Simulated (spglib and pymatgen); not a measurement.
```cif
data_Ge8Rh8Y12
_chemical_formula_sum 'Y12 Ge8 Rh8'
_space_group_name_H-M_alt 'Pbcm'
_space_group_IT_number 57
_space_group_name_Hall '-P 2c 2b'
_cell_length_a 5.57340
_cell_length_b 7.79655
_cell_length_c 13.25150
_cell_angle_alpha 90.000
_cell_angle_beta 90.000
_cell_angle_gamma 90.000
loop_
_atom_site_label
_atom_site_type_symbol
_atom_site_symmetry_multiplicity
_atom_site_Wyckoff_symbol
_atom_site_fract_x
_atom_site_fract_y
_atom_site_fract_z
_atom_site_occupancy
Y1 Y 4 d 0.62944 0.26113 0.25000 1
Y2 Y 8 e 0.14428 0.39708 0.10073 1
Ge1 Ge 4 d 0.13206 0.11323 0.25000 1
Ge2 Ge 4 c 0.65559 0.25000 0.00000 1
Rh1 Rh 8 e 0.37165 0.04115 0.09169 1
```

Question: Decompose the zone-centre vibrations into irreducible representations and say which are IR or Raman active.

Answer: Point group mmm, 28 atoms in the primitive cell, 84 modes. Γ = 11Ag + 12B1g + 10B2g + 9B3g + 9Au + 10B1u + 12B2u + 11B3u. Acoustic: B1u + B2u + B3u. IR active: 9B1u + 11B2u + 10B3u. Raman active: 11Ag + 12B1g + 10B2g + 9B3g. Silent: 9Au. (Labels as in phonopy's character tables, standard setting.)

Structure: Materials Project mp-1207848, relaxed with DFT. (spglib and pymatgen; tolerance 0.01 Å.)
